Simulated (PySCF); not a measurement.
Gas-phase reaction: 3 InCl + 6 H + NH3 = InCl3.NH3 + 2 InH3

Method: PySCF energies plus ideal-gas RRHO corrections (1 bar). † marks an energy on the PBE0/def2-TZVP geometry and frequencies; other levels use their own. MP2 freezes the core. Open shells (unrestricted): H (multiplicity 2); the rest are closed-shell singlets. B3LYP is the form with VWN-RPA correlation. In: scalar-relativistic def2 core potential, no spin-orbit coupling. Adducts (InCl3.NH3) have no counterpoise correction, and HF, PBE, BLYP, B3LYP and PBE0 lack dispersion. InCl3.NH3, InH3: computed as isolated molecules; such fragments, hydroxides, amides, oligomers or adducts are transient or little studied in the gas. MP2 isn't extrapolated to the basis-set limit; its ΔH°(298 K) is -1124.8 kJ in def2-SVP and -1082.3 kJ in def2-TZVPP. The harmonic model lacks anharmonicity and excited electronic states, which grow with temperature; levels with a mode under 35 cm⁻¹ are left out. Soft modes under 120 cm⁻¹ make the harmonic entropy rough for InCl3.NH3.

```
level               ΔE electronic, kJ  ΔH°(298 K), kJ  ΔS°(298 K), J/K  ΔG°(1000 K), kJ
------------------  -----------------  --------------  ---------------  ---------------
B3LYP/def2-TZVP†                -1169           -1095             -759             -319
HF/def2-TZVP†                    -939            -866             -759              -89
M06-2X/def2-TZVP†               -1220           -1147             -759             -370
MP2/def2-SVP†                   -1198           -1125             -759             -348
MP2/def2-TZVPP†                 -1156           -1082             -759             -306
PBE/def2-SVP                    -1152           -1083             -757             -310
PBE/def2-TZVP†                  -1139           -1065             -759             -289
PBE0/def2-TZVP                  -1189           -1115             -759             -339
r2SCAN/def2-TZVP†               -1235           -1162             -759             -385
LDA/def2-TZVP†                  -1386           -1313             -759             -536
ωB97M-V/def2-TZVP†              -1271           -1198             -759             -422
```
ΔH° is lowest at LDA/def2-TZVP† and highest at HF/def2-TZVP†. No reference value is set beside these.
